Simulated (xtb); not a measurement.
CH₃Cl₂NbS, SMILES [Cl][Nb](=[S])([CH3])[Cl], multiplicity 1. All values are semi-empirical tight-binding results from xtb (GFN2-xTB unless named), good for trends rather than for accurate numbers. Geometry: GFN2-xTB. The spin state was assumed, not searched. The structure was generated by enumeration; whether it is a known compound was not checked.

Optimised geometry:

Bonds (Å): Nb1–S2 2.211, Nb1–Cl3 2.194, Nb1–Cl4 2.194, Nb1–C5 2.273, C5–H6 1.097, C5–H7 1.098, C5–H8 1.097. Angles (°): S2–Nb1–Cl3 110.3, S2–Nb1–Cl4 110.4, S2–Nb1–C5 96.9, Cl3–Nb1–Cl4 123.2, Cl3–Nb1–C5 106.3, Cl4–Nb1–C5 106.3, Nb1–C5–H6 111.7, Nb1–C5–H7 110.4, Nb1–C5–H8 111.4, H6–C5–H7 108.0, H6–C5–H8 107.3, H7–C5–H8 108.0.

For metal compounds this method's bond lengths and energies can be far off.

| Quantity | Value |
|---|---|
| orbital gap | 1.94 eV |
| zero-point energy | 23.5 kcal/mol |
| G − E(el) at 298.15 K (modified RRHO) | 0.8 kcal/mol |

Computed atomic charges and the Wiberg bond orders between heavy atoms:
charges (e) Nb1 0.26, S2 -0.12, Cl3 -0.12, Cl4 -0.12, C5 -0.15, H6 0.09, H7 0.08, H8 0.09. Bond orders Nb1–S2 2.47, Nb1–Cl3 1.33, Nb1–Cl4 1.33, Nb1–C5 1.06.
